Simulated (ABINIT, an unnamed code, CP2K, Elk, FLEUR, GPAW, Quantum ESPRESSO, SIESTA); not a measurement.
One structure in several programs: TlBr (Fm-3m, 2 atoms in the cell)

Self-consistent single point.

```
TlBr
1.0
    0.00000     3.34204     3.34204
    3.34204     0.00000     3.34204
    3.34204     3.34204     0.00000
Tl Br
1 1
Direct
  0.00000   0.00000   0.00000
  0.50000   0.50000   0.50000
```

All programs got the same cell, k-point mesh and kind of occupations (some realise fixed ones as a very narrow smearing) (in the unnamed code's words: kpoints.mp_grid.grid = 6 6 6; scf.occupations.method = fixed); potentials, basis and cutoffs are each program's usual ones.

```tsv
code	model	pressure (GPa)	gap on the mesh (eV)	k-points	cutoff
CP2K	LDA (Pade form), GPW, DZVP-MOLOPT-SR-GTH basis, GTH-PADE potentials (GTH_POTENTIALS)	-1.95	1.963	112	grid 500 Ry
GPAW	LDA (Perdew-Wang 92), GPAW PAW datasets LDA (gpaw-data 1.0.1)	-2.45	1.915	16	550 eV
FLEUR	LDA (Vosko-Wilk-Nusair), all-electron FLAPW (FLEUR), scalar-relativistic valence	–	2.000	16	Kmax 3.8 1/bohr
unnamed code	LDA (PW92), default PAW files made with PBE	-2.37	1.952	16	default
Quantum ESPRESSO	LDA (PW92), PseudoDojo standard norm-conserving (LDA) pseudopotentials	-2.38	1.961	16	65 Ry
Elk	LDA (PW92), all-electron FP-LAPW, Elk's shipped species files, APW+lo basis with extra local orbitals	–	1.956	16	rgkmax 8
SIESTA	LDA PW92, numerical atomic orbitals TZP, PseudoDojo LDA standard norm-conserving potentials (rewritten from UPF to PSML)	-2.55	2.042	132	grid 400 Ry
ABINIT	LDA (PW92), norm-conserving pseudopotentials (PseudoDojo nc-sr-04 LDA standard)	-2.38	1.961	16	844 eV
```

A dash marks a value that a program does not give, or that is left out as unsure.

Gaps are read on the mesh.

The spread over the programs that give each value: pressure within 0.60 GPa; gap on the mesh within 0.127 eV.

The starting cell comes from a database of computed structures (which also holds hypothetical and non-ambient phases and stackings), without a prior relaxation at this level. On the unnamed code's run: Spin-orbit coupling is off.

Question: Why do the programs differ, and what cannot be compared?

Answer: Differences of this kind can come from the potentials, where these differ, and from what each basis and cutoff leave unconverged. The zero of total energies and Fermi levels follows the potentials and each program's conventions, so they are not compared here. CP2K and SIESTA use small atom-centred bases, whose incompleteness enters pressures, forces and empty levels differently from a plane-wave cutoff. FLEUR and Elk treat all electrons, but the usual bases taken here (sphere radii, linearisation, local orbitals, empty states) were not tested for convergence, so the values are no reference for the others. The unnamed code's pressure is given at a fixed set of plane waves, as the other plane-wave codes print theirs. The programs reduce the same mesh by symmetry to different extents, which changes the work and not the result.

The unnamed code is a program for electronic structure.

Keys are those of the unnamed code.
